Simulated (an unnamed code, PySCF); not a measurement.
Process, species as SMILES: [CH-]=C(C)CCC → [CH2-]/C=C\C(C)C
Each molecule is optimised on its own at B3LYP-D3(BJ)/def2-TZVP (unnamed code), one conformer each, not searched for the lowest. Frequencies are from the unnamed code or PySCF.

Quantity: isomerisation energy (enthalpy at 298 K, with B3LYP-D3(BJ) rigid-rotor harmonic-oscillator terms), in kJ/mol. Correlated levels leave the core frozen unless marked. Spin-orbit coupling is left out. Non-relativistic unless marked X2C. Anions need diffuse functions: aug- sets have them; def2-D sets add few; the other sets have none. CBS marks a two-point X^-3 extrapolation of the correlation energy; Hartree-Fock from the larger set. [CCSD(T)-MP2]/basis is that difference in the basis named.

```tsv
level	program	isomerisation energy (kJ/mol)	minus last row
HF/cc-pwCVTZ	unnamed code	-64.3	18.4
PBE-D4/def2-TZVPD	unnamed code + dftd4	-95.9	-13.2
revPBE-D4/def2-TZVPD	unnamed code + dftd4	-93.4	-10.7
B3LYP-D3(BJ)/def2-TZVPD	unnamed code + dftd3	-91.9	-9.2
B3LYP/def2-TZVPD	unnamed code	-89.3	-6.6
PBE0/def2-TZVP	unnamed code	-92.6	-9.9
PBE0/def2-QZVPP	unnamed code	-93.6	-10.9
LC-wPBE-D3(BJ)/def2-TZVPD	unnamed code + dftd3	-84.0	-1.3
wB97X-V/def2-TZVPD	unnamed code	-79.4	3.3
B2GP-PLYP-D3(BJ)/def2-TZVPD	unnamed code + dftd3	-88.6	-5.9
B2PLYP/def2-TZVPD	unnamed code	-87.9	-5.2
RPA@PBE/cc-pVTZ	unnamed code	-74.9	7.8
MP2/6-31G	unnamed code	-86.3	-3.6
MP2/cc-pVTZ	unnamed code	-89.6	-6.9
RI-MP2/cc-pVTZ	unnamed code	-89.6	-6.9
SCS-MP2/cc-pVDZ	unnamed code	-75.0	7.7
CCSD/STO-3G	unnamed code	-54.2	28.5
CCSD(T)/cc-pVTZ	unnamed code	-77.3	5.4
CCSD(T)/cc-pVQZ	unnamed code	-78.7	4.0
X2C-CCSD(T)/cc-pVTZ-DK	unnamed code	-77.1	5.6
RI-MP2/CBS(aug-cc-pVTZ,aug-cc-pVQZ)+[CCSD(T)-MP2]/aug-cc-pVTZ	unnamed code	-82.7	0.0
```
